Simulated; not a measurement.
Unnamed-code run on Re (P-3m1, 2 atoms in the cell): self-consistent single point.

Method: PBE (plane waves, PAW; the unnamed code).

The change in words: lattice scaled by 0.98; kpoints.mp_grid.grid: 14 14 8 → 33 33 18. Reference geometry:
```yaml
crystal:
  lattice:
    - [1.37310, -2.37828, 0.00000]
    - [1.37310, 2.37828, 0.00000]
    - [0.00000, 0.00000, 4.43770]
  atoms:
    - { symbol: Re, position: [0.33333, 0.66667, 0.26127] }
    - { symbol: Re, position: [0.66667, 0.33333, 0.75000] }
```

Reference input (self-consistent single point, DFT, PBE, plane waves, default PAW files): basis.ecutwfc = 420 eV; kpoints.mp_grid.grid = 14 14 8; hamiltonian.xc = pbe; hamiltonian.pseudopotentials = {kind: paw} (the program's default PAW files); scf.occupations.method = gaussian; scf.occupations.width = 0.1 eV. This run's input differs from it in these lines:

Input for the unnamed code:
```diff
@@ -2,8 +2,8 @@
   lattice:
-    - [1.37310000, -2.37827900, 0.00000000]
-    - [1.37310000, 2.37827900, 0.00000000]
-    - [0.00000000, 0.00000000, 4.43770000]
+    - [1.34563800, -2.33071300, 0.00000000]
+    - [1.34563800, 2.33071300, 0.00000000]
+    - [0.00000000, 0.00000000, 4.34894600]
   atoms:
-    - { symbol: Re, position_ang: [1.37310000, 0.79276125, 1.15942457] }
-    - { symbol: Re, position_ang: [1.37310000, -0.79276125, 3.32827500] }
+    - { symbol: Re, position_ang: [1.34563800, 0.77690589, 1.13623607] }
+    - { symbol: Re, position_ang: [1.34563800, -0.77690589, 3.26170950] }
 basis:
@@ -11,3 +11,3 @@
 kpoints:
-  mp_grid: { grid: [14, 14, 8] }
+  mp_grid: { grid: [33, 33, 18] }
 hamiltonian:
```

Output (repeated stretches shortened):

```
SCF iter   1: F=—  HF=-21735.837226 eV  |F-HF|=—  |Δ(HF+E_count)|=         —  Δρ=9.18e-3  dr2=1.01e-2  ethr=1.77e-3  ⟨swp⟩=5.4  Hψ=157892  notcnv=0
all-band conjugate gradients solve this SCF's bands
preconditioner: auto → none
SCF iter   2: F=—  HF=-21735.838712 eV  |F-HF|=—  |Δ(HF+E_count)|=   1.49e-3  Δρ=5.46e-3  dr2=3.82e-3  ethr=3.36e-5  ⟨swp⟩=1.2  Hψ=49671  notcnv=0
SCF iter   3: F=—  HF=-21735.839314 eV  |F-HF|=—  |Δ(HF+E_count)|=   6.02e-4  Δρ=3.15e-4  dr2=1.40e-5  ethr=1.27e-5  ⟨swp⟩=2.0  Hψ=46509  notcnv=0
SCF iter   4: F=—  HF=-21735.839294 eV  |F-HF|=—  |Δ(HF+E_count)|=   1.98e-5  Δρ=1.25e-4  dr2=1.23e-5  ethr=4.65e-8  ⟨swp⟩=2.0  Hψ=58056  notcnv=0
SCF iter   5: F=—  HF=-21735.839291 eV  |F-HF|=—  |Δ(HF+E_count)|=   2.83e-6  Δρ=5.81e-5  dr2=7.66e-7  ethr=4.09e-8  ⟨swp⟩=2.0  Hψ=47682  notcnv=0
SCF iter   6: F=-21735.839291 eV  HF=-21735.839291 eV  |F-HF|=7.23e-8  |Δ(HF+E_count)|=   2.83e-7  Δρ=2.22e-5  dr2=9.35e-8  ethr=3.33e-10  ⟨swp⟩=5.4  Hψ=138522  notcnv=0
SCF 1 converged in 6 iterations: F = -21735.839291 eV  dr2 = 9.35e-8
Free energy (F): -21735.839291 eV
Internal energy: -21735.832819 eV  (E = F + TS)
E sigma→0 (E₀):  -21735.836055 eV
Entropy (-TS):   -0.006472 eV (-3.236 meV/atom)
Fermi energy:    26.168774 eV
--- Forces (eV/Å), atoms counted from 1 ---
  atom   1  Re    -0.00000000     0.00000000    -0.44217560
  atom   2  Re     0.00000000    -0.00000000     0.44217560
--- Stress (GPa, compression-positive) ---
       41.318958       0.000000       0.000000
        0.000000      41.318958      -0.000000
        0.000000      -0.000000      41.648150
  P = ⅓ Tr σ = 41.4287 GPa (414.287 kbar)
  The stress holds the Pulay correction. Without it, at fixed plane waves, as pw.x and ABINIT print it: P = 41.2309 GPa
```

The run converged in 6 iterations. Against the reference run the free energy goes up by 140 meV/atom, the pressure goes from 12.72 to 41.43 GPa and the largest force goes from 0.264 to 0.442 eV/Å.

The starting cell has typed, rounded lattice constants, without a prior relaxation at this level. Its lattice was rescaled by up to half a per cent. One atom was moved a little off its site on purpose. For this run, on top of that: lattice scaled by 0.98. Spin polarisation is off. With a pressure of about 41 GPa the cell is away from its equilibrium volume at this level. The unnamed code's pressure includes its estimate of the finite-basis (Pulay) stress.
